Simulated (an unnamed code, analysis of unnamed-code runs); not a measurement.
**CsLiBr2(101): segregation of V_Li**

Question: does neutral V_Li prefer the (101) surface of CsLiBr2 or the inside, and by how much? The same defect is put at one site in each of several layers from the top towards the middle of one slab. Model: a cell of 48 host atoms with 1 Li taken out.

Method: plane-wave PAW DFT, PBE; a slab with vacuum, neutral defects, in the unnamed code.

In doubt: warnings of the run leave room for a lower electronic state (step 4), so energies may not be the lowest and differences between runs may mislead.

## (1) The structure

The cell holds 47 atoms: 12 Cs, 11 Li and 24 Br. Cell: a = 10.362 Å, b = 11.201 Å, c = 26.000 Å, α = 90.0°, β = 90.0°, γ = 90.0°. It derives from CsLiBr2 (space group P4/nmm), repeated 2×1×1. Vacuum lies along c. Nearest the centre at fractional (0.501, 0.947, 0.731): Br22 at 2.46 Å, Br47 at 2.61 Å, Br23 at 2.62 Å, Li35 at 3.74 Å, Li11 at 3.75 Å, Cs6 at 3.83 Å, Cs28 at 4.39 Å, Cs5 at 4.40 Å.

Coordinates:

```xyz
47
Lattice="10.3625 0.0000 0.0000 0.0000 11.2005 0.0000 0.0000 0.0000 26.0000" Properties=species:S:1:pos:R:3
Cs    2.5934    2.5257    8.1624
Cs    5.1778    9.4714    8.2971
Cs    2.5874    4.9577   13.1023
Cs    5.1789    0.6221   12.8861
Cs    2.5922    7.3070   17.6841
Cs    5.1643    3.0435   17.8260
Li    5.1759    5.8905    9.6610
Li    2.5708    6.1671    6.9846
Li    5.1830    8.1450   14.3855
Li    2.5845    8.6324   11.6038
Li    2.5959   10.8858   16.3156
Br    2.5913   10.8275   10.4671
Br    5.1846    1.0528    6.4931
Br    5.1747    5.9284    6.8112
Br    2.5761    6.6974    9.3876
Br    2.5869    1.8971   15.1917
Br    5.1830    3.6858   10.8008
Br    5.1691    7.7728   11.7808
Br    2.5995    9.0054   14.2046
Br    2.5846    4.5333   19.5002
Br    5.1789    5.9520   15.5231
Br    5.1886   10.0802   16.5996
Br    2.5864   -0.3516   19.1781
Cs    7.7772    2.5252    8.1643
Cs   10.3622    9.4699    8.3051
Cs    7.7706    4.9611   13.1032
Cs   10.3597    0.6187   12.8905
Cs    7.7632    7.2992   17.7033
Cs   10.3624    3.0480   17.8280
Li   10.3656    5.8954    9.6863
Li    7.7667    6.1709    6.9871
Li   10.3521    8.1609   14.4113
Li    7.7677    8.6184   11.5811
Li   10.3607   10.5984   18.9884
Li    7.7632   10.8842   16.2998
Br    7.7697   10.8224   10.4696
Br   10.3666    1.0457    6.4942
Br   10.3511    5.9257    6.7834
Br    7.7786    6.7126    9.3920
Br    7.7655    1.8942   15.1850
Br   10.3563    3.6848   10.8045
Br   10.3679    7.7902   11.8051
Br    7.7593    8.9902   14.1901
Br    7.7600    4.5077   19.4958
Br   10.3594    5.9585   15.5292
Br   10.3509   10.0753   16.5818
Br    7.7760   -0.3688   19.2083
```

The cell's shortest repeat is 10.4 Å.

## (2) The clean slab

The slab is cut stoichiometric, symmetric and without a dipole, at the in-plane lattice of the database's bulk structure, and all its atoms relax. Miller indices refer to pymatgen's conventional standard cell, whose axes can be ordered otherwise than in the space-group symbol.

Input file slab/input.yaml:

```yaml
crystal:
  lattice:
    - [5.181237, 0.0, 0.0]
    - [0.0, 11.200503, 0.0]
    - [0.0, 0.0, 26.0]
  atoms:
    - { symbol: Cs, position: [0.5, 0.2456522, 0.3321636] }
    - { symbol: Cs, position: [1.0, 0.824294, 0.314487] }
    - { symbol: Cs, position: [0.5, 0.4596415, 0.5088383] }
    - { symbol: Cs, position: [1.0, 0.0382832, 0.4911617] }
    - { symbol: Cs, position: [0.5, 0.6736307, 0.685513] }
    - { symbol: Cs, position: [1.0, 0.2522725, 0.6678364] }
    - { symbol: Li, position: [1.0, 0.5236367, 0.3820669] }
    - { symbol: Li, position: [0.5, 0.5463095, 0.2645837] }
    - { symbol: Li, position: [1.0, 0.737626, 0.5587416] }
    - { symbol: Li, position: [0.5, 0.7602987, 0.4412584] }
    - { symbol: Li, position: [1.0, 0.9516152, 0.7354163] }
    - { symbol: Li, position: [0.5, 0.974288, 0.6179331] }
    - { symbol: Br, position: [0.5, 0.9580551, 0.3968079] }
    - { symbol: Br, position: [1.0, 0.1118912, 0.2498426] }
    - { symbol: Br, position: [1.0, 0.4814758, 0.2791566] }
    - { symbol: Br, position: [0.5, 0.5884704, 0.367494] }
    - { symbol: Br, position: [0.5, 0.1720443, 0.5734826] }
    - { symbol: Br, position: [1.0, 0.3258804, 0.4265174] }
    - { symbol: Br, position: [1.0, 0.6954651, 0.4558313] }
    - { symbol: Br, position: [0.5, 0.8024597, 0.5441687] }
    - { symbol: Br, position: [0.5, 0.3860336, 0.7501574] }
    - { symbol: Br, position: [1.0, 0.5398697, 0.6031921] }
    - { symbol: Br, position: [1.0, 0.9094543, 0.632506] }
    - { symbol: Br, position: [0.5, 0.0164489, 0.7208434] }
basis:
  ecutwfc: 420
  xc_grid: 2
hamiltonian:
  xc: pbe
  pseudopotentials: { kind: paw, paw: { folder: soft_1 } }
kpoints:
  mp_grid: { grid: [2, 1, 1] }
scf:
  occupations: { method: fermi_dirac, width: 0.01 }
  max_iter: 100
relax:
  f_tol: 0.01
  max_steps: 100
  random_displacement: { amplitude: 0.03, seed: 742 }
output:
  forces: true
  eigenvalues: true
```

Run with:

```console
$ dft run input.yaml --threads 32 --pin off --max-ram 84787MiB --backend cuda --events-out ev --progress --plain --runs-dir out --max-vram 78GiB
```

What it wrote:

```text
[...]
Engine: dft, aarch64-unknown-linux-gnu
[...]
Pseudopotential: Cs, paw, valence charge 9, recommended cutoff 420 eV (normal), soft_1/Cs.paw
Pseudopotential: Li, paw, valence charge 3, recommended cutoff 420 eV (normal), soft_1/Li.paw
Pseudopotential: Br, paw, valence charge 7, recommended cutoff 420 eV (normal), soft_1/Br.paw
Functional definition: PBE
[...]
Crystal: 24 atoms, lattice volume = 1508.844 Å³
Basis set: ecut = 420 eV, 29519 PW (Γ), exchange–correlation on 72×150×360 points (8 copies of the dense FFT grid, shifted against one another)
Bands: 102, of which v1, the nominal top of the filled ones, is band 78 counted from 1 (77 counted from 0)
[...]
k-points: 2
[...]
preconditioner: auto → Resta (q_TF=auto, 1.869 Å⁻¹)  ε∞=2.2  [insulator: Δε(μ)=2.634 eV  Ē_g=9.737 eV  σ=0.010 eV  W_gap=1.00  n_scr=178 (ndim 8)  ℏωp=10.5 eV  f_vac=0.443  D(μ)=0.00/eV (n_scr^D=0)  ε [...]
SCF iter   2: F=—  HF=-68689.655634 eV  |F-HF|=—  |Δ(HF+E_count)|=   2.32e-2  Δρ=6.31e-4  dr2=1.57e-2  ethr=8.06e-5  ⟨swp⟩=4.0  Hψ=349  notcnv=0  defer=33
[...]
SCF iter   5: F=-68689.662946 eV  HF=-68689.662946 eV  |F-HF|=2.63e-7  |Δ(HF+E_count)|=   1.53e-5  Δρ=1.26e-5  dr2=3.86e-6  ethr=1.20e-8  ⟨swp⟩=20.0  Hψ=1231  notcnv=0
[...]
relax step   2: F+E_penalty+E_count = -68689.66294622 eV  Δ(F+E_penalty+E_count) = -5.253e-1 eV  max|allowed force component| = 3.466e-1 eV/Å  Δτ_max = 0.1948 Å  (5 SCF iters, dr2 threshold 1.87e-5 eV [...]
[...]
SCF 9 converged in 5 iterations: F = -68690.053372 eV  dr2 = 4.96e-8
[...]
SCF converged after 5 iterations
[...]
--- Band table (eV) ---
[...]
--- Relaxed structure (9 steps of the walk, 9 accepted, 0 SCFs on fresh bases) ---
[...]
```

It took 7 s on 1 × NVIDIA GB200 with 32 threads of Arm Neoverse V2, shared host; peak memory 1.3 GiB.

Step by step:

| step | energy less that of the first step (eV) | largest force component (eV/Å) |
| --- | --- | --- |
| 1 | 0.0000 | 0.5468 |
| 2 | -0.5253 | 0.3466 |
| 3 | -0.7976 | 0.1527 |
| 4 | -0.8755 | 0.1026 |
| 5 | -0.8833 | 0.1308 |
| 6 | -0.9069 | 0.0571 |
| 7 | -0.9142 | 0.0151 |
| 8 | -0.9154 | 0.0052 |
| 9 | -0.9158 | 0.0037 |

The atoms that moved most (Å, from the sites as typed, ahead of the random displacement, the mean shift of all atoms taken out):

| atom | dx | dy | dz | length |
| --- | --- | --- | --- | --- |
| Br24 | 0.001 | -0.539 | 0.464 | 0.711 |
| Br15 | 0.000 | 0.539 | -0.463 | 0.711 |
| Cs1 | -0.001 | -0.222 | -0.469 | 0.519 |
| Cs6 | -0.001 | 0.222 | 0.468 | 0.518 |
| Br17 | 0.000 | -0.034 | 0.288 | 0.290 |
| Br18 | 0.000 | 0.034 | -0.288 | 0.290 |
| Cs2 | 0.000 | 0.237 | 0.125 | 0.268 |
| Cs5 | 0.000 | -0.236 | -0.125 | 0.267 |

Final coordinates:

```xyz
24
Lattice="5.1812 0.0000 0.0000 0.0000 11.2005 0.0000 0.0000 0.0000 26.0000" Properties=species:S:1:pos:R:3
Cs    2.5869    2.5284    8.1620
Cs    5.1783    9.4685    8.2967
Cs    2.5877    4.9586   13.1018
Cs    5.1784    0.6169   12.8871
Cs    2.5872    7.3080   17.6926
Cs    5.1770    3.0468   17.8267
Li    5.1784    5.8936    9.6733
Li    2.5881    6.1778    6.9773
Li    5.1785    8.1525   14.4051
Li    2.5880    8.6234   11.5839
Li    5.1788   10.5983   19.0117
Li    2.5875   10.8824   16.3161
Br    2.5877   10.8247   10.4642
Br    5.1774    1.0505    6.4889
Br    5.1787    5.9314    6.7895
Br    2.5878    6.7037    9.3850
Br    2.5875    1.8924   15.1928
Br    5.1783    3.6829   10.7963
Br    5.1785    7.7812   11.7915
Br    2.5880    8.9949   14.1980
Br    2.5862    4.5250   19.4994
Br    5.1782    5.9515   15.5252
Br    5.1784   10.0724   16.6038
Br    2.5881   -0.3557   19.2001
```

With the common shift taken out, atoms move by up to 0.71 Å from the bulk-cut sites, and by up to 0.47 Å along the normal.

On a dense mesh the slab's energy differs by 1 meV an atom, so the sampling is kept; the layers are compared at one sampling, where most of this error should cancel, which was not tested.

## (3) Does the supercell reconstruct?

The clean supercell is relaxed from displaced atoms, since a reconstruction that only the larger cell allows would otherwise be counted to the defect.

Input file pristine.relax/input.yaml:

```yaml
crystal:
  lattice:
    - [10.362474, 0.0, 0.0]
    - [0.0, 11.200503, 0.0]
    - [0.0, 0.0, 26.0]
  atoms:
    - { symbol: Cs, position: [0.24963755, 0.22573834, 0.3139225] }
    - { symbol: Cs, position: [0.49971221, 0.84536424, 0.31910285] }
    - { symbol: Cs, position: [0.24971942, 0.44270931, 0.50391564] }
    - { symbol: Cs, position: [0.49972475, 0.05507469, 0.49565695] }
[... 38 atom lines left out ...]
    - { symbol: Br, position: [0.99973429, 0.69471469, 0.45352106] }
    - { symbol: Br, position: [0.74974867, 0.80307903, 0.54607691] }
    - { symbol: Br, position: [0.74957312, 0.40400392, 0.74997857] }
    - { symbol: Br, position: [0.99970309, 0.53136325, 0.59712269] }
    - { symbol: Br, position: [0.99972408, 0.89928113, 0.638608] }
    - { symbol: Br, position: [0.74975981, -0.03176046, 0.73846681] }
basis:
  ecutwfc: 420
  xc_grid: 2
hamiltonian:
  xc: pbe
  pseudopotentials: { kind: paw, paw: { folder: soft_1 } }
kpoints:
  mp_grid: { grid: [1, 1, 1] }
scf:
  occupations: { method: fermi_dirac, width: 0.01 }
  max_iter: 100
output:
  forces: true
relax:
  f_tol: 0.015
  max_steps: 80
  random_displacement: { amplitude: 0.05, seed: 751 }
```

What it wrote:

```text
[...]
Crystal: 48 atoms, lattice volume = 3017.688 Å³
Basis set: ecut = 420 eV, 58989 PW (Γ), exchange–correlation on 144×150×360 points (8 copies of the dense FFT grid, shifted against one another)
Bands: 204, of which v1, the nominal top of the filled ones, is band 156 counted from 1 (155 counted from 0)
[...]
k-points: 1
[...]
relax step   1: F+E_penalty+E_count = -137380.00000229 eV  Δ(F+E_penalty+E_count) = +0.000e0 eV  max|allowed force component| = 2.493e-1 eV/Å  Δτ_max = 0.0000 Å  (7 SCF iters, dr2 threshold 5.63e-6 eV [...]
[...]
SCF iter   2: F=—  HF=-137380.049059 eV  |F-HF|=—  |Δ(HF+E_count)|=   4.23e-2  Δρ=5.09e-4  dr2=1.41e-2  ethr=4.91e-5  ⟨swp⟩=3.0  Hψ=241  notcnv=0  defer=43
[...]
SCF iter   5: F=-137380.047431 eV  HF=-137380.047430 eV  |F-HF|=5.72e-7  |Δ(HF+E_count)|=   2.21e-5  Δρ=8.01e-6  dr2=2.57e-6  ethr=1.25e-9  ⟨swp⟩=4.0  Hψ=652  notcnv=0
[...]
SCF 4 converged in 3 iterations: F = -137380.105684 eV  dr2 = 1.74e-8
relax step   4: F+E_penalty+E_count = -137380.10568429 eV  Δ(F+E_penalty+E_count) = -1.982e-7 eV  max|allowed force component| = 1.291e-2 eV/Å  Δτ_max = 0.0000 Å  (3 SCF iters, accepted)
SCF converged after 3 iterations
[...]
--- Relaxed structure (4 steps of the walk, 4 accepted, 0 SCFs on fresh bases) ---
[...]
```

Elapsed: 3.2 s, on 1 × NVIDIA GB200 with 32 threads; peak memory 1.4 GiB; 11 s of CPU time.

Atoms end at most 0.02 Å from the small cell's positions, so the small cell's structure is at least a local minimum.

## (4) The defect, layer by layer

Each layer's defect is relaxed from random displacements. Layer 1 is shown in full.

Input file layer1_M1.relax/input.yaml:

```yaml
crystal:
  lattice:
    - [10.362474, 0.0, 0.0]
    - [0.0, 11.200503, 0.0]
    - [0.0, 0.0, 26.0]
  atoms:
    - { symbol: Cs, position: [0.25027209, 0.22550119, 0.31393852] }
    - { symbol: Cs, position: [0.49966395, 0.84562408, 0.31911799] }
    - { symbol: Cs, position: [0.24969339, 0.44263074, 0.50393543] }
    - { symbol: Cs, position: [0.49977197, 0.05554059, 0.49561793] }
    - { symbol: Cs, position: [0.25015705, 0.65238041, 0.68015718] }
    - { symbol: Cs, position: [0.49836079, 0.27172676, 0.68561643] }
    - { symbol: Li, position: [0.49948288, 0.52591546, 0.37157719] }
    - { symbol: Li, position: [0.24808944, 0.55061145, 0.26863663] }
    - { symbol: Li, position: [0.50017443, 0.72720168, 0.55328962] }
    - { symbol: Li, position: [0.24940862, 0.77071767, 0.44629931] }
    - { symbol: Li, position: [0.25051378, 0.97190526, 0.62752237] }
    - { symbol: Br, position: [0.25007047, 0.96669716, 0.40257947] }
    - { symbol: Br, position: [0.50032475, 0.09399132, 0.24973377] }
    - { symbol: Br, position: [0.49937388, 0.52929756, 0.26197017] }
    - { symbol: Br, position: [0.2485961, 0.59795255, 0.36106] }
    - { symbol: Br, position: [0.24964218, 0.16937822, 0.58429768] }
    - { symbol: Br, position: [0.50017022, 0.32907072, 0.41541636] }
    - { symbol: Br, position: [0.49883006, 0.69397318, 0.45310773] }
    - { symbol: Br, position: [0.25085532, 0.80402038, 0.54633254] }
    - { symbol: Br, position: [0.24941907, 0.40474279, 0.75000884] }
    - { symbol: Br, position: [0.49977452, 0.53140049, 0.59704056] }
    - { symbol: Br, position: [0.50070905, 0.89997357, 0.6384478] }
    - { symbol: Br, position: [0.24959656, -0.03139286, 0.73761799] }
    - { symbol: Cs, position: [0.75051412, 0.2254504, 0.31401103] }
    - { symbol: Cs, position: [0.99996914, 0.84548583, 0.31942611] }
    - { symbol: Cs, position: [0.74988123, 0.44293495, 0.50396951] }
    - { symbol: Cs, position: [0.99972778, 0.05523494, 0.49578677] }
    - { symbol: Cs, position: [0.74916479, 0.65168722, 0.68089492] }
    - { symbol: Cs, position: [0.99999071, 0.27213385, 0.68569419] }
    - { symbol: Li, position: [1.00030555, 0.52635067, 0.37255166] }
    - { symbol: Li, position: [0.74949858, 0.55095072, 0.26873491] }
    - { symbol: Li, position: [0.9989994, 0.72862156, 0.55428183] }
    - { symbol: Li, position: [0.74959599, 0.76946726, 0.44542805] }
    - { symbol: Li, position: [0.99983056, 0.94624014, 0.73032228] }
    - { symbol: Li, position: [0.74916054, 0.97176037, 0.62691509] }
    - { symbol: Br, position: [0.74978823, 0.96624379, 0.40267571] }
    - { symbol: Br, position: [1.00039458, 0.09336205, 0.24977552] }
    - { symbol: Br, position: [0.99890631, 0.52905215, 0.26090024] }
    - { symbol: Br, position: [0.75065043, 0.59930805, 0.36123175] }
    - { symbol: Br, position: [0.74938634, 0.16912057, 0.58403731] }
    - { symbol: Br, position: [0.99940441, 0.32898583, 0.41555861] }
    - { symbol: Br, position: [1.00052552, 0.69551882, 0.45404062] }
    - { symbol: Br, position: [0.74878478, 0.8026624, 0.54577225] }
    - { symbol: Br, position: [0.74885706, 0.4024575, 0.74983682] }
    - { symbol: Br, position: [0.99970626, 0.53198435, 0.59727814] }
    - { symbol: Br, position: [0.9988797, 0.89953785, 0.63776063] }
    - { symbol: Br, position: [0.75039822, -0.03293029, 0.73878] }
basis:
  ecutwfc: 420
  xc_grid: 2
hamiltonian:
  xc: pbe
  pseudopotentials: { kind: paw, paw: { folder: soft_1 } }
kpoints:
  mp_grid: { grid: [1, 1, 1] }
magnetization:
  spin_polarized: true
  initial_magnetization: 1
  spin_locking: { lock_magnetization: hard }
scf:
  occupations: { method: fermi_dirac, width: 0.01 }
  max_iter: 80
output:
  forces: true
relax:
  f_tol: 0.03
  max_steps: 90
  random_displacement: { amplitude: 0.05, seed: 743 }
```

What it wrote:

```text
[... repeated set-up lines and file paths are left out, and long positions are rounded to six places ...]
[...]
Crystal: 47 atoms, lattice volume = 3017.688 Å³
Basis set: ecut = 420 eV, 58989 PW (Γ), exchange–correlation on 144×150×360 points (8 copies of the dense FFT grid, shifted against one another)
Bands: 202, of which v1, the nominal top of the filled ones, is band 155 counted from 1 (154 counted from 0)
[...]
k-points: 1
[...]
spin=Collinear: Resta preconditioning applied to the charge; magnetization (m = ρ↑ − ρ↓) channel mixes plain (no charge-response kernel on spin).
[...]
SCF 6 converged in 38 iterations: F = -137172.822038 eV  dr2 = 5.48e-10
[...]
relax step   9: F+E_penalty+E_count = -137172.87323709 eV  Δ(F+E_penalty+E_count) = -2.212e-2 eV  max|allowed force component| = 5.334e-2 eV/Å  Δτ_max = 0.1925 Å  (21 SCF iters, dr2 threshold 1.61e-6  [...]
[...]
relax step  16: F+E_penalty+E_count = -137173.09958356 eV  Δ(F+E_penalty+E_count) = -3.036e-2 eV  max|allowed force component| = 5.608e-2 eV/Å  Δτ_max = 0.1983 Å  (22 SCF iters, dr2 threshold 1.45e-6  [...]
[...]
relax step  44: F+E_penalty+E_count = -137173.99210333 eV  Δ(F+E_penalty+E_count) = -5.681e-3 eV  max|allowed force component| = 1.361e-2 eV/Å  Δτ_max = 0.0791 Å  (21 SCF iters, accepted)
[...]
--- Relaxed structure (45 steps of the walk, 44 accepted, 0 SCFs on fresh bases) ---
[...]
```

Wall time 3.2 min (1 × NVIDIA GB200 with 32 threads); peak memory 1.7 GiB.

(Continued in part 2 of 2.)

[Logs are printed without paths, hosts, clocks, repeated set-up lines and the standing remarks that a program may print on its own settings, such as how far it seeks lower states.]

[Hosts, paths, dates, database ids (printed as entryN), source tags and the programs' standing remarks are cut or masked in the printed files.]

[Maps of the electrostatic potential energy from the unnamed code leave out the sawtooth potential of an applied field or a dipole correction, so their vacuum need not be flat.]
